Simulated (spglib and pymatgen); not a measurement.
Space group F-43m (No. 216); a = 14.150 Å, b = 14.150 Å, c = 14.150 Å, α = 90.00°, β = 90.00°, γ = 90.00°

| atom | site | symmetry | x | y | z |
|---|---|---|---|---|---|
| Pr | 16e | .3m | 0.9020 | 0.9020 | 0.9020 |
| Pr | 24g | 2.mm | 0.0589 | 0.2500 | 0.2500 |
| Pr | 24f | 2.mm | 0.0000 | 0.0000 | 0.3104 |
| Cd | 16e | .3m | 0.6711 | 0.6711 | 0.6711 |
| Ir | 16e | .3m | 0.1087 | 0.1087 | 0.1087 |

**Question.** Decompose the zone-centre vibrations into irreducible representations and say which are IR or Raman active.

**Answer.** Point group -43m, 24 atoms in the primitive cell, 72 modes. Γ = 5A1 + 5E + 7T1 + 12T2. Acoustic: T2. IR active: 11T2. Raman active: 5A1 + 5E + 11T2. Silent: 7T1. (Labels as in phonopy's character tables, standard setting.)

Structure: Materials Project mp-1209709, relaxed with DFT. By spglib and pymatgen, symprec 0.01 Å.
